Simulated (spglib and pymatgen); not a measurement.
Space group Fm-3m (No. 225); a = 10.7323 Å, b = 10.7323 Å, c = 10.7323 Å, α = 90.00°, β = 90.00°, γ = 90.00°

```csv
atom,site,symmetry,x,y,z
K,8c,-43m,0.2500,0.2500,0.2500
Na,4b,m-3m,0.5000,0.5000,0.5000
Y,4a,m-3m,0.0000,0.0000,0.0000
Cl,24e,4m.m,0.0000,0.0000,0.2451
```

Question: What layers does a cut along (111) meet, and what is the surface unit cell?

Answer: Surface mesh 7.589 Å × 7.589 Å, angle 120.0°, area 49.88 Å². The stacking repeats (up to a lateral shift) every 6.196 Å. Layers (atoms within 0.1 Å grouped), per mesh:

```
layer  height (Å)  atoms  formal charge  gap to next (Å)
-----  ----------  -----  -------------  ---------------
1            0.02  K Cl3             -2             1.53
2            1.55      Y             +3             1.53
3            3.08  Cl3 K             -2             1.57
4            4.65     Na             +1             1.57
```

With formal charges K +1, Na +1, Y +3, Cl -1: every repeat unit of whole layers carries a dipole, Tasker type III (polar); the ideal cut needs charge compensation.

The structure is the DFT-relaxed one (GGA, GGA+U or r2SCAN) of Materials Project entry mp-1110860. By spglib and pymatgen, symprec 0.01 Å.
